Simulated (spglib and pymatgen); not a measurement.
CsP₂H₃O₆ structure problem

```cif
data_H6Cs2O12P4
_chemical_formula_sum 'Cs2 H6 P4 O12'
_space_group_name_H-M_alt 'P-1'
_space_group_IT_number 2
_space_group_name_Hall '-P 1'
_cell_length_a 7.49292
_cell_length_b 7.70496
_cell_length_c 7.97660
_cell_angle_alpha 87.718
_cell_angle_beta 64.756
_cell_angle_gamma 61.335
loop_
_space_group_symop_operation_xyz
  'x, y, z'
  '-x, -y, -z'
loop_
_atom_site_label
_atom_site_type_symbol
_atom_site_symmetry_multiplicity
_atom_site_Wyckoff_symbol
_atom_site_fract_x
_atom_site_fract_y
_atom_site_fract_z
_atom_site_occupancy
Cs1 Cs 2 i 0.46120 0.20460 0.23610 1
H1 H 2 i 0.99420 0.17500 0.18070 1
H2 H 2 i 0.42430 0.70370 0.24330 1
H3 H 2 i 0.10870 0.30230 0.68500 1
P1 P 2 i 0.04740 0.92240 0.36060 1
P2 P 2 i 0.14710 0.47990 0.86680 1
O1 O 2 i 0.15300 0.09410 0.62300 1
O2 O 2 i 0.12670 0.03960 0.20980 1
O3 O 2 i 0.26520 0.70760 0.31300 1
O4 O 2 i 0.63600 0.70080 0.14220 1
O5 O 2 i 0.84990 0.32220 0.14320 1
O6 O 2 i 0.09240 0.44210 0.70460 1
```

Q: List the strongest reflections for Cu Kα radiation (λ = 1.54184 Å).

A: Simulated powder pattern, Cu Kα, λ = 1.54184 Å (kinematic, ideal powder, no thermal factors, no anomalous dispersion; the 30 strongest lines at most, above 1 %, up to 2θ = 90°):

| 2θ (°) | d (Å) | I/Imax (%) | hkl |
|---|---|---|---|
| 14.22 | 6.229 | 17 | (110) |
| 20.22 | 4.392 | 57 | (011) |
| 21.69 | 4.097 | 36 | (1 1 -1) |
| 22.59 | 3.935 | 51 | (102) |
| 23.11 | 3.848 | 100 | (1 -1 1) |
| 23.16 | 3.841 | 54 | (120) |
| 23.78 | 3.742 | 42 | (211) |
| 25.24 | 3.529 | 78 | (002) |
| 25.67 | 3.471 | 39 | (121) |
| 26.39 | 3.377 | 31 | (210) |
| 27.15 | 3.285 | 21 | (1 2 -1) |
| 27.54 | 3.239 | 29 | (212) |
| 27.60 | 3.232 | 26 | (221) |
| 30.71 | 2.911 | 16 | (200) |
| 32.35 | 2.768 | 23 | (-1 1 1) |
| 32.72 | 2.737 | 15 | (1 1 -2) |
| 33.06 | 2.710 | 22 | (0 -2 2) |
| 33.34 | 2.688 | 16 | (122) |
| 33.82 | 2.651 | 15 | (103) |
| 34.03 | 2.634 | 31 | (2 1 -1) |
| 36.41 | 2.468 | 26 | (230) |
| 36.51 | 2.461 | 14 | (1 -1 3) |
| 37.18 | 2.418 | 21 | (312) |
| 37.48 | 2.400 | 16 | (1 -2 2) |
| 37.53 | 2.396 | 28 | (1 -2 0) |
| 40.49 | 2.228 | 28 | (223) |
| 43.42 | 2.084 | 12 | (013) |
| 43.59 | 2.076 | 12 | (330) |
| 48.30 | 1.884 | 14 | (2 3 -2) |
| 50.97 | 1.792 | 15 | (3 -1 1)+(432) |

Structure: Materials Project mp-1191996, relaxed with DFT. (spglib and pymatgen; tolerance 0.01 Å.)
